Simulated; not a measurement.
# GeSO (1T monolayer (Janus)): converging the G0W0 gap

How do accuracy and time trade against each other in G0W0 on GeSO (1T monolayer (Janus))?

Program: an electronic-structure code. Level of theory: G0W0 on LDA, plane waves, PAW; PAW set soft_1. Results are calculated unless marked as measured.

Report form: the programs' logs are mostly left out.

## (1) The structure

The cell holds 3 atoms: 1 Ge, 1 O and 1 S. Its edges and angles: a = 3.124 Å, b = 3.124 Å, c = 27.900 Å, α = 90.0°, β = 90.0°, γ = 120.0°. Vacuum lies along c.

The structure was relaxed with LDA. The runs that relaxed it are not among those shown. The Coulomb interaction is cut off across the vacuum.

## (2) 75 empty bands, screening to 27 eV

G0W0 replaces the xc potential by the self-energy, built once from these orbitals. Only a window of levels is corrected, while the sums run over the empty bands that the input names. This step takes PAW set soft_1 files.

input.yaml reads:

```yaml
crystal:
  lattice:
    - [3.1242280959, 0.0, 0.0]
    - [-1.5621140479, 2.7056608982, 0.0]
    - [0.0, 0.0, 27.9]
  atoms:
    - { symbol: Ge, position: [0.0, 0.0, 0.5092491062] }
    - { symbol: O, position: [0.3333333333, 0.6666666667, 0.5417298871] }
    - { symbol: S, position: [0.6666666667, 0.3333333333, 0.4582701129] }
  periodic: [true, true, false]
kpoints:
  mp_grid: { grid: [6, 6, 1] }
hamiltonian:
  xc: lda
  pseudopotentials: { kind: paw, paw: { folder: soft_1 }, xc_functional: pbe }
scf:
  occupations: { method: fixed }
gw:
  n_empty_bands: 75
  ecut_chi: 27.0
  qp_bands: [v2, c2]
  qp_kpoints: band_edges
  screening: { model: contour_deformation }
```

Started as:

```
$ dft run input.yaml --threads 4 --pin off --max-ram 17510MiB --backend cpu --events-out ev --progress --plain --runs-dir out
```

Run time: 12 s. Hardware: 4 threads of Arm Neoverse V1, shared host; peak memory 0.69 GiB; 43 s of CPU time.

Numbers from this step:

```
bands summed                                 : 88
plane waves in the screening matrix          : 89
q-points in the mesh                         : 36
G0W0 gap on the mesh                         : 1.809 eV
k of the valence top                         : 0, 0, 0
k of the conduction bottom                   : 0, 0, 0
starting gap on the mesh                     : 0.4532 eV
Z at the valence top                         : 0.6106
Z at the conduction bottom                   : 0.6286
least direct G0W0 gap on the computed points : 1.809 eV
```

The gap on the mesh goes from 0.45 eV to 1.81 eV, a correction of +1.36 eV. The program marks an edge row as in doubt. Between the two edge states, bare exchange in place of the xc potential would open the gap by 6.47 eV, and correlation takes back 5.11 eV.

## (3) 212 empty bands, screening to 54 eV

Another rung: the empty bands reach about as high as the screening cutoff, so the two stay in balance.

Changes to input.yaml since step 2:

```diff
@@ -18,4 +18,4 @@
 gw:
-  n_empty_bands: 75
-  ecut_chi: 27.0
+  n_empty_bands: 212
+  ecut_chi: 54.0
   qp_bands: [v2, c2]
```

The job ended after 43 s (4 threads; peak memory 1.5 GiB).

Numbers from this step:

```
bands summed                                 : 225
plane waves in the screening matrix          : 195
q-points in the mesh                         : 36
G0W0 gap on the mesh                         : 1.870 eV
k of the valence top                         : 0, 0, 0
k of the conduction bottom                   : 0, 0, 0
starting gap on the mesh                     : 0.4532 eV
Z at the valence top                         : 0.6057
Z at the conduction bottom                   : 0.6272
least direct G0W0 gap on the computed points : 1.870 eV
```

Against the run with 6×6×1 mesh, 75 empty bands, screening to 27 eV, PAW set soft_1 files, the gap moves by +0.06 eV.

## (4) 457 empty bands, screening to 90 eV

Changes to input.yaml since step 3:

```diff
@@ -17,5 +17,6 @@
   occupations: { method: fixed }
+  convergence: { dr2_threshold: 1.0e-10 }
 gw:
-  n_empty_bands: 212
-  ecut_chi: 54.0
+  n_empty_bands: 457
+  ecut_chi: 90.0
   qp_bands: [v2, c2]
```

Wall time 3.6 min (4 threads); peak memory 3.7 GiB.

Numbers from this step:

```yaml
bands_summed: 470
plane_waves_in_the_screening_matrix: 493
g0w0_gap_on_the_mesh: 1.917 eV
k_of_the_valence_top: 0, 0, 0
k_of_the_conduction_bottom: 0, 0, 0
starting_gap_on_the_mesh: 0.4532 eV
least_direct_g0w0_gap_on_the_computed_points: 1.917 eV
```

Against the run with 6×6×1 mesh, 212 empty bands, screening to 54 eV, PAW set soft_1 files, the gap moves by +0.05 eV.

## (5) 840 empty bands, screening to 135 eV

Changes to input.yaml since step 4:

```diff
@@ -17,6 +17,5 @@
   occupations: { method: fixed }
-  convergence: { dr2_threshold: 1.0e-10 }
 gw:
-  n_empty_bands: 457
-  ecut_chi: 90.0
+  n_empty_bands: 840
+  ecut_chi: 135.0
   qp_bands: [v2, c2]
```

Run time: 15 min. Hardware: 4 threads; peak memory 8.3 GiB; 60 min of CPU time.

This step gave:

```yaml
bands_summed: 853
plane_waves_in_the_screening_matrix: 779
g0w0_gap_on_the_mesh: 1.882 eV
k_of_the_valence_top: 0, 0, 0
k_of_the_conduction_bottom: 0, 0, 0
starting_gap_on_the_mesh: 0.4532 eV
least_direct_g0w0_gap_on_the_computed_points: 1.882 eV
```

Against the run with 6×6×1 mesh, 457 empty bands, screening to 90 eV, PAW set soft_1 files, the gap moves by −0.03 eV.

## (6) Changing the k mesh: 3×3×1 mesh, 212 empty bands, screening to 54 eV, PAW set soft_1 files

A second mesh at equal bands and cutoff isolates the sampling error. Bands and cutoff differ from the step before, so it is read against an earlier run that matches them.

Changes to input.yaml since step 5:

```diff
@@ -11,3 +11,3 @@
 kpoints:
-  mp_grid: { grid: [6, 6, 1] }
+  mp_grid: { grid: [3, 3, 1] }
 hamiltonian:
@@ -18,4 +18,4 @@
 gw:
-  n_empty_bands: 840
-  ecut_chi: 135.0
+  n_empty_bands: 212
+  ecut_chi: 54.0
   qp_bands: [v2, c2]
```

Wall time 12 s (4 threads); peak memory 1.2 GiB; 43 s of CPU time.

Numbers from this step:

| Property | Result |
| --- | --- |
| bands summed | 225 |
| plane waves in the screening matrix | 195 |
| G0W0 gap on the mesh | 0.7107 eV |
| k of the valence top | 0, 0, 0 |
| k of the conduction bottom | 0, 0, 0 |
| starting gap on the mesh | 0.4168 eV |
| least direct G0W0 gap on the computed points | 0.7107 eV |

Against the run with 6×6×1 mesh, 212 empty bands, screening to 54 eV, PAW set soft_1 files, the gap moves by −1.16 eV, while the start moved by −0.04 eV.

## (7) Changing the k mesh: 9×9×1 mesh, 212 empty bands, screening to 54 eV, PAW set soft_1 files

Changes to input.yaml since step 6:

```diff
@@ -11,3 +11,3 @@
 kpoints:
-  mp_grid: { grid: [3, 3, 1] }
+  mp_grid: { grid: [9, 9, 1] }
 hamiltonian:
```

The job ended after 2.2 min (4 threads; peak memory 1.5 GiB; 8.5 min of CPU time).

Numbers from this step:

```
bands summed                                 : 225
plane waves in the screening matrix          : 195
G0W0 gap on the mesh                         : 1.922 eV
k of the valence top                         : 0, 0, 0
k of the conduction bottom                   : 0, 0, 0
starting gap on the mesh                     : 0.4636 eV
least direct G0W0 gap on the computed points : 1.922 eV
```

Against the run with 3×3×1 mesh, 212 empty bands, screening to 54 eV, PAW set soft_1 files, the gap moves by +1.21 eV, while the start moved by +0.05 eV.

## (8) Convergence and cost

Times are wall times on 4 threads of Arm Neoverse V1, shared host, good to a factor of about two.

```
 mesh           files            frequency  bands summed  cutoff (eV)  start (eV)  G0W0 (eV)     time  host memory (GiB)
6×6×1  PAW set soft_1  contour deformation            88           27       0.453      1.809     12 s               0.69
6×6×1  PAW set soft_1  contour deformation           225           54       0.453      1.870     43 s                1.5
6×6×1  PAW set soft_1  contour deformation           470           90       0.453      1.917  3.6 min                3.7
6×6×1  PAW set soft_1  contour deformation           853          135       0.453      1.882   15 min                8.3
3×3×1  PAW set soft_1  contour deformation           225           54       0.417      0.711     12 s                1.2
9×9×1  PAW set soft_1  contour deformation           225           54       0.464      1.922  2.2 min                1.5
```

The parts of the quasiparticle energy at the two band edges (eV; QP = start + Σx + Σc − Vxc):

| run | edge | start | Σx | Σc | Vxc | Z | QP |
| --- | --- | --- | --- | --- | --- | --- | --- |
| 88 bands | valence top | -6.07 | -19.17 | 2.28 | -17.06 | 0.61 | -5.91 |
| 88 bands | conduction bottom | -5.62 | -11.05 | -2.83 | -15.40 | 0.63 | -4.10 |
| 225 bands | valence top | -6.07 | -19.17 | 2.01 | -17.06 | 0.61 | -6.18 |
| 225 bands | conduction bottom | -5.62 | -11.05 | -3.04 | -15.40 | 0.63 | -4.31 |
| 470 bands | valence top | -6.07 | -19.17 | 1.83 | -17.06 | 0.60 | -6.36 |
| 470 bands | conduction bottom | -5.62 | -11.05 | -3.18 | -15.40 | 0.63 | -4.44 |
| 853 bands | valence top | -6.07 | -19.17 | 1.75 | -17.06 | 0.60 | -6.44 |
| 853 bands | conduction bottom | -5.62 | -11.05 | -3.29 | -15.40 | 0.62 | -4.56 |

## (9) Outcome

```json
{
 "88 bands, 27 eV": "1.809 eV",
 "225 bands, 54 eV": "1.870 eV",
 "470 bands, 90 eV": "1.917 eV",
 "853 bands, 135 eV": "1.882 eV",
 "mesh and start": "6×6×1, LDA"
}
```

In words: From 88 to 853 bands the gap moves by +0.07 eV while the time grows 79-fold. Σc changes by −0.53 eV at the valence top and −0.46 eV at the conduction bottom, so the levels themselves move more than the gap between them. The gap turns back along the series, so no limit is drawn from it. On the 3×3×1 mesh in place of 6×6×1 the gap differs by −1.16 eV, of which −0.04 eV is already in the start. On the 9×9×1 mesh in place of 6×6×1 the gap differs by +0.05 eV, of which +0.01 eV is already in the start. The mesh in the plane is coarse for a sheet; gap and any exciton binding can still move on denser ones. The many-body steps are scalar-relativistic: spin-orbit coupling is not in them. The program marks a band-edge row as in doubt, so the gap is less sure than its digits.

[Paths, hosts, dates, memory and timing lines, banners, echoed tables and standing remarks are left out of the program output.]

[Logs are printed without paths, hosts, clocks, repeated set-up lines and the standing remarks that a program may print on its own settings, such as how far it seeks lower states.]

[Runs of the session that timed out or met a known fault of the program may be left out.]

[Cells called generated may have been cut or substituted from an entry of the Crystallography Open Database or the Materials Project.]

[Hosts, paths, dates, database ids (printed as entryN), source tags and the programs' standing remarks are cut or masked in the printed files.]
